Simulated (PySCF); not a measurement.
Gas-phase reaction: 2 AlH2Cl = AlH3 + AlHCl2

Method: PySCF energies plus ideal-gas RRHO corrections (1 bar). † marks an energy on the PBE0/def2-TZVP geometry and frequencies. MP2 and CCSD(T) freeze the core. All species are closed-shell singlets. AlH2Cl, AlH3, AlHCl2: computed as isolated molecules; such fragments, hydroxides, amides, oligomers or adducts are transient or little studied in the gas. MP2 isn't extrapolated to the basis-set limit. CCSD(T) isn't extrapolated to the basis-set limit.

```
level                ΔH°(298 K), kJ
-------------------  --------------
CCSD(T)/def2-TZVPP†               6
MP2/def2-SVP†                     …
PBE0/def2-SVP†                    7
r2SCAN/def2-TZVP†                 …
ωB97X-V/def2-TZVP†                6
```

Problem. Fill in the missing entries.

Solution. 
- MP2/def2-SVP†, ΔH°(298 K), kJ: 5
- r2SCAN/def2-TZVP†, ΔH°(298 K), kJ: 6
